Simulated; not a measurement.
Input and output of a self-consistent single point for Ta (Im-3m, 1 atom in the cell) (unnamed code)

Level of theory: PBE, PAW files (plane waves; the unnamed code).

The input file:

Input for the unnamed code:
```yaml
crystal:
  lattice:
    - [-1.65825000, 1.65825000, 1.65825000]
    - [1.65825000, -1.65825000, 1.65825000]
    - [1.65825000, 1.65825000, -1.65825000]
  atoms:
    - { symbol: Ta, position: [0.00000000, 0.00000000, 0.00000000] }
basis:
  ecutwfc: 420.0 eV
kpoints:
  mp_grid: { grid: [14, 14, 14] }
hamiltonian:
  xc: pbe
  pseudopotentials: { paw: { folder: ./paw }, kind: paw }
scf:
  occupations: { method: gaussian, width: 0.1 eV }
output:
  forces: true
  eigenvalues: true
  stress: true
```

The program printed (abridged):

```
WARN dft: RAYON_NUM_THREADS=1 ignored (pool sized by the plan → 1); use --threads N
Pseudopotentials: kind: paw
Pseudopotential: Ta, paw, valence charge 13
Crystal: 1 atoms, lattice volume = 18.239 Å³
Basis set: ecut = 420 eV, 369 PW (Γ), exchange–correlation on 40×40×40 points (8 copies of the dense FFT grid, shifted against one another)
Bands: 11, of which v1, the nominal top of the filled ones, is band 7 counted from 1 (6 counted from 0)
Symmetry: 48 space group operations
Space group: Im-3m (ITA 229), of the structure as read, at distance tolerance 2.6e-5 Å
k-points: 104 of 2744
Initial density: superposition of atomic densities (chi_scale 0.1, normalization cell)
Initial wavefunctions: pseudopotential atomic-orbital guess
Eigensolver: davidson
Functional: x = pbe(κ = 0.804, μ = 0.2195149727645171), c = pbe(β = 0.06672455060314922)
SCF iter   1: F=—  HF=-9933.356706 eV  |F-HF|=—  |Δ(HF+E_count)|=         —  Δρ=4.12e-2  dr2=3.26e-1  ethr=3.10e-3  ⟨swp⟩=5.0  Hψ=5897  notcnv=0
all-band conjugate gradients solve this SCF's bands
preconditioner: auto → none
SCF iter   2: F=—  HF=-9933.243077 eV  |F-HF|=—  |Δ(HF+E_count)|=   1.14e-1  Δρ=1.55e-2  dr2=2.41e-2  ethr=2.51e-3  ⟨swp⟩=2.6  Hψ=2662  notcnv=0  defer=33
SCF iter   3: F=—  HF=-9933.241468 eV  |F-HF|=—  |Δ(HF+E_count)|=   1.61e-3  Δρ=4.63e-3  dr2=1.32e-3  ethr=1.86e-4  ⟨swp⟩=2.3  Hψ=1544  notcnv=0  defer=33
SCF iter   4: F=—  HF=-9933.241771 eV  |F-HF|=—  |Δ(HF+E_count)|=   3.03e-4  Δρ=1.91e-4  dr2=1.64e-6  ethr=1.02e-5  ⟨swp⟩=1.0  Hψ=1111  notcnv=0  defer=33
SCF iter   5: F=—  HF=-9933.241775 eV  |F-HF|=—  |Δ(HF+E_count)|=   4.48e-6  Δρ=2.46e-5  dr2=2.50e-8  ethr=7.69e-10  ⟨swp⟩=7.7  Hψ=5816  notcnv=0
SCF iter   6: F=-9933.241775 eV  HF=-9933.241775 eV  |F-HF|=2.09e-10  |Δ(HF+E_count)|=   4.05e-9  Δρ=2.82e-6  dr2=3.79e-10  ethr=1.92e-10  ⟨swp⟩=1.9  Hψ=3443  notcnv=0
SCF 1 converged in 6 iterations: F = -9933.241775 eV  dr2 = 3.79e-10
SCF converged after 6 iterations
Free energy (F): -9933.241775 eV
Harris-Foulkes:  -9933.241775 eV  (|F-HF|=2.09e-10)
Internal energy: -9933.237219 eV  (E = F + TS)
E sigma→0 (E₀):  -9933.239497 eV
Entropy (-TS):   -0.004557 eV (-4.557 meV/atom)
Fermi energy:    18.234499 eV
--- Per-component energies (eV) ---
  E_band       = -108.653655
  E_kinetic    = 393.024969
  E_local      = -554.513712  (includes V_loc(G=0)·N_el)
  E_nonlocal   = -11.013845
  E_hartree    = 200.174004
  E_xc         = -321.104680
  E_vxc        = -233.445048  (∫ρ·V_xc dr)
  E_paw        = -8304.628337  (= ΣΔE_a)
  E_vpaw       = -103.054194  (= ΣTr[D̂ρ^β])
  E_aug_tail   = 0.000091  (compensation charges beyond the density's cutoff)
  E_ewald      = -1335.175710
  E_smearing   = -0.004557  (= −TS)
  E_closure    = 0.000000  (closes the sum)
  Σ components = -9933.241775   (vs F -9933.241775, Δ=0.00e0)
--- Forces (eV/Å), atoms counted from 1 ---
  atom   1  Ta     0.00000000    -0.00000000     0.00000000
  max |Σ_I F_I| component: 6.37e-32 eV/Å
--- Stress (GPa, compression-positive) ---
        0.462292       0.000000      -0.000000
        0.000000       0.462292       0.000000
       -0.000000       0.000000       0.462292
  P = ⅓ Tr σ = 0.4623 GPa (4.623 kbar)
  The stress holds the Pulay correction. Without it, at fixed plane waves, as pw.x and ABINIT print it: P = 0.4257 GPa
--- Band table (eV; the first three rows and the last of 104) ---
  k-point 0: bands = ["-48.8805", "-14.8212", "-14.8212", "-14.8212", "10.3745", "18.9736", "18.9736", "18.9736", "22.2065", "22.2065", "32.7728"]
  k-point 1: bands = ["-48.8751", "-14.8818", "-14.8399", "-14.8215", "10.5981", "18.8282", "18.9289", "19.1930", "21.9752", "22.2066", "32.9723"]
  k-point 2: bands = ["-48.8600", "-15.0489", "-14.8922", "-14.8223", "11.2311", "18.4482", "18.7219", "19.8401", "21.6015", "22.2270", "33.3984"]
  k-point 103: bands = ["-48.6892", "-15.6118", "-15.6118", "-15.6118", "14.5067", "14.5067", "24.9836", "24.9836", "24.9836", "26.7204", "26.7204"]
```

The run converged in 6 iterations.

The starting cell has typed, rounded lattice constants, without a prior relaxation at this level. Its lattice was rescaled by up to half a per cent. Spin-orbit coupling is off. Spin polarisation is off. The unnamed code's pressure includes its estimate of the finite-basis (Pulay) stress.
